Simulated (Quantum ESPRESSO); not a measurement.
## Projected density of states of magnetic MnZn3: ground-state run

Quantum ESPRESSO 7.5; PBE; plane waves with GBRV 1.5 PBE potentials, no spin-orbit coupling.

This state came out lowest in a comparison of starts that is told elsewhere.

Input file pw.in:

```
&CONTROL
  calculation = 'scf'
  prefix = 'pwscf'
  outdir = './tmp'
  pseudo_dir = './pseudo'
  disk_io = 'low'
  tprnfor = .true.
  tstress = .true.
/
&SYSTEM
  ibrav = 0
  celldm(1) = 8
  nat = 8
  ntyp = 3
  ecutwfc = 40
  ecutrho = 280
  nbnd = 95
  occupations = 'smearing'
  smearing = 'fd'
  degauss = 0.00367493
  nspin = 2
  starting_magnetization(1) = 0.2333
  starting_magnetization(2) = -0.2333
  starting_magnetization(3) = 0
/
&ELECTRONS
  conv_thr = 1.6d-08
  electron_maxstep = 150
  mixing_beta = 0.3
/
ATOMIC_SPECIES
Mn1    54.9380 mn_pbe_v1.5.uspp.F.UPF
Mn2    54.9380 mn_pbe_v1.5.uspp.F.UPF
Zn     65.3800 zn_pbe_v1.uspp.F.UPF
CELL_PARAMETERS alat
   0.9117928551319    0.0000000000000    0.0000000000000
   0.0000000000000    1.8235857102639    0.0000000000000
   0.0000000000000    0.9117928551319    0.9117928551319
ATOMIC_POSITIONS crystal
Mn1     0.0000000000    0.0000000000    0.0000000000
Mn2     0.0000000000    0.5000000000    0.0000000000
Zn      0.0000000000    0.0000000000    0.5000000000
Zn      0.0000000000    0.5000000000    0.5000000000
Zn      0.5000000000    0.7500000000    0.5000000000
Zn      0.5000000000    0.2500000000    0.5000000000
Zn      0.5000000000    0.2500000000    0.0000000000
Zn      0.5000000000    0.7500000000    0.0000000000
K_POINTS automatic
8 4 8 0 0 0
```

Run with:

```sh
> OMP_NUM_THREADS=1 mpirun -n 4 pw.x -nk 4 -in pw.in > pw.out
```

Before running it: what should come out for the spin moment in the atom's sphere?

Opposed moments of equal size cancel, so the cell has no net moment. Symmetry leaves 3 kinds of site among the 8 atoms, and equivalent atoms carry values of equal size.

Spin moment in the atom's sphere by atom:

```
atom  spin moment in the atom's sphere (μB)
 Mn1                                   3.17
 Mn2                                  -3.17
 Zn3                                   0.00
 Zn4                                   0.00
 Zn5                                   0.00
 Zn6                                   0.00
 Zn7                                   0.00
 Zn8                                   0.00
```

Numbers from this step:

| Item | Value |
| --- | --- |
| magnetization | 0 μB |
| absolute magnetization | 7.118 μB |
| final state | antiferromagnetic |

Measured cost of this study's runs, whether or not they are used above (MnZn3, cutoff 544.2 eV), all on 4 MPI ranks of Intel Xeon 6975P-C (Granite Rapids), shared host:

| program | run | level | atoms | k-mesh | runs | wall time |
| --- | --- | --- | --- | --- | --- | --- |
| Quantum ESPRESSO's pw.x | SCF | PBE, spin-polarised | 4 | 8×8×8 | 1 | 23 s |
| Quantum ESPRESSO's pw.x | SCF | PBE, spin-polarised | 8 | 8×8×4 | 1 | 2.4 min |
| Quantum ESPRESSO's pw.x | SCF | PBE, spin-polarised | 8 | 8×4×8 | 2 | 2.4 to 3 min each |
| Quantum ESPRESSO's pw.x | SCF | PBE, spin-polarised | 8 | 4×8×8 | 1 | 87 s |
| Quantum ESPRESSO's pw.x | SCF | PBE | 4 | 8×8×8 | 1 | 13 s |
| Quantum ESPRESSO's projwfc.x | projections | PBE, spin-polarised | 8 | 8×4×8 | 1 | 5.2 s |

Each time is that of one step. Some steps read the files of earlier runs, which need not all be listed here.

[Logs and program files are shortened in this print: banners, set-up blocks, solver, clock and traceback lines can be left out without a mark of their own.]

[Logs are printed without paths, hosts, clocks, repeated set-up lines and the standing remarks that a program may print on its own settings, such as how far it seeks lower states.]

[Hosts, paths, dates, database ids (printed as entryN), source tags and the programs' standing remarks are cut or masked in the printed files.]

[Where a cell is said to come from a database of computed structures, the database is the Materials Project.]
